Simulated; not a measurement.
A self-consistent single point of K2TlAgF6 (Fm-3m, 10 atoms in the cell) with the unnamed code.

Method of the run: PBE0 (plane waves, PAW; the unnamed code).

```
K2TlAgF6
1.0
    0.00000     4.49576     4.49576
    4.49576     0.00000     4.49576
    4.49576     4.49576     0.00000
K Tl Ag F
2 1 1 6
Direct
  0.75000   0.75000   0.75000
  0.25000   0.25000   0.25000
  0.00000   0.00000   0.00000
  0.50000   0.50000   0.50000
  0.75872   0.24128   0.24128
  0.24128   0.75872   0.75872
  0.24128   0.75872   0.24128
  0.75872   0.24128   0.75872
  0.24128   0.24128   0.75872
  0.75872   0.75872   0.24128
```

Reference input (self-consistent single point, DFT, PBE0, plane waves, default PAW files): basis.ecutwfc = 420 eV; kpoints.mp_grid.grid = 3 3 3; hamiltonian.xc = pbe0; hamiltonian.pseudopotentials = {kind: paw}, with the files named one by one; scf.occupations.method = gaussian; scf.occupations.width = 0.05 eV. This run's input differs from it in these lines:

Input for the unnamed code:
```diff
@@ -17,3 +17,3 @@
 basis:
-  ecutwfc: 420.0
+  ecutwfc: 250.0
 kpoints:
```

Output, abridged:

```
   [... inner SCF lines left out ...]
SCF 1 stopped early in 7 iterations: F = -26944.665963 eV  dr2 = 3.45e-6
Functional: x = 0.75 pbe(κ = 0.804, μ = 0.2195149727645171) + 0.25 exact, c = pbe(β = 0.06672455060314922)
Exchange kernel: α = 0.2500, full range, Wigner–Seitz truncation, v(0) = 10010.3238 eV·Å³, q-mesh 3×3×3, nearest image of the exchange supercell L = 19.07 Å, …
SCF 2 stopped early in 6 iterations: F = -26950.683515 eV  dr2 = 1.36e-5
hybrid outer 1: dexx = +6.385e-2 eV, tail = 1.82e-4 eV
   [... lines left out ...]
hybrid outer 2: dexx = +1.021e-5 eV, tail = 1.17e-7 eV, Δε = 9.32e-3 eV (about 2.50e-4 eV left of the loop's levels), ΔF = 1.24e-2 eV/Å (tail 1.49e-3)
Exchange kernel: α = 0.2500, full range, Wigner–Seitz truncation, v(0) = 10010.3238 eV·Å³, q-mesh 3×3×3, nearest image of the exchange supercell L = 19.07 Å, …
SCF 4 converged in 3 iterations: F = -26950.685131 eV  dr2 = 1.62e-10
hybrid outer 3: dexx = +5.115e-9 eV, tail = 4.39e-10 eV, Δε = 3.24e-4 eV (about 2.45e-5 eV left of the loop's levels), ΔF = 4.12e-4 eV/Å (tail 8.81e-5)
hybrid SCF converged: 3 outer / 16 inner (+7 warm-up), last move |dexx| = 5.11e-9 eV, tail = 4.39e-10 eV
Stability not checked (fock_operator)
Free energy (F): -26950.685131 eV
Frozen-core exchange: fock
Internal energy: -26950.685131 eV  (E = F + TS)
E sigma→0 (E₀):  -26950.685131 eV
Fermi energy:    4.440025 eV
--- Forces (eV/Å), atoms counted from 1 ---
  atom   1  K      0.00000000    -0.00000000     0.00000000
  atom   2  K     -0.00000000     0.00000000    -0.00000000
  atom   3  Tl    -0.00000000     0.00000000     0.00000000
  atom   4  Ag     0.00000000    -0.00000000    -0.00000000
   [... lines left out ...]
  atom  10  F      0.00000000     0.00000000     0.75629880
--- Stress (GPa, compression-positive) ---
       -0.249270      -0.000000       0.000000
        0.000000      -0.249270       0.000000
        0.000000       0.000000      -0.249270
  P = ⅓ Tr σ = -0.2493 GPa (-2.493 kbar)
  The stress holds the Pulay correction. Without it, at fixed plane waves, as pw.x and ABINIT print it: P = -82.4896 GPa
```

The run converged, with 23 iterations in all over 4 SCF loops. Against the reference run the free energy rises by 1.83 eV/atom, the pressure goes from 0.40 to -0.25 GPa, the largest force goes from 0.450 to 0.756 eV/Å and the gap on the mesh goes from 2.647 to 2.726 eV.

The starting cell comes from a database of computed structures (which also holds hypothetical and non-ambient phases and stackings), without a prior relaxation at this level. Its lattice was rescaled by a random factor within 2.5 % of one. Spin-orbit coupling is off. The unnamed code's pressure includes its estimate of the finite-basis (Pulay) stress. Without the estimate this run gives -82.49 GPa. The cutoff lies below the one recommended for these files.

Cost on one core of a shared machine: roughly 50 s.
